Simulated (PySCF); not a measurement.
CH7FN2Si2, SMILES N[Si@H]1NC[Si@H]1F. Atoms are numbered in the order given.

```xyz
13

N      1.7442    -1.7580    -0.2137
Si     0.1754    -1.1128    -0.5173
N     -0.8563    -0.9792     0.8862
C     -1.3148     0.4027     1.1145
Si    -0.4177     1.1605    -0.4014
F      0.7372     2.2452     0.0289
H      2.2086    -2.3658    -0.8796
H      2.3947    -1.3292     0.4362
H     -0.3171    -1.9484    -1.6565
H     -1.1707    -1.7027     1.5280
H     -0.9709     0.8269     2.0775
H     -2.4153     0.5153     1.0750
H     -1.2982     1.8743    -1.3731
```

Geometry: B3LYP-D3(BJ)/def2-SVP. The structure was generated by enumeration; whether it is a known compound was not checked. Other conformers were not sampled.

Computed with B3LYP/pcSseg-1 run with PySCF.

GIAO shieldings, no solvent; atoms listed in one row are averaged. δ = σ(ref) − σ: ¹⁵N against NH3 (σ = 265.5 ppm); ²⁹Si against TMS (σ = 338.7 ppm); ¹³C against TMS (σ = 181.3 ppm); ¹⁹F against CFCl3 (σ = 161.7 ppm); ¹H against TMS (σ = 31.68 ppm), references at their B3LYP-D3(BJ)/def2-TZVP geometries, non-relativistic.

Computed chemical shifts:
```
nucleus     atoms  count  δ (ppm)
-------  --------  -----  -------
¹⁵N            N3      1     66.6
¹⁵N            N1      1     42.9
²⁹Si          Si5      1     52.5
²⁹Si          Si2      1    -15.5
¹³C            C4      1     45.3
¹⁹F            F6      1   -221.5
¹H            H13      1     6.11
¹H             H9      1     5.33
¹H       H11, H12      2     3.30
¹H            H10      1     1.68
¹H             H7      1     1.48
¹H             H8      1     1.26
```
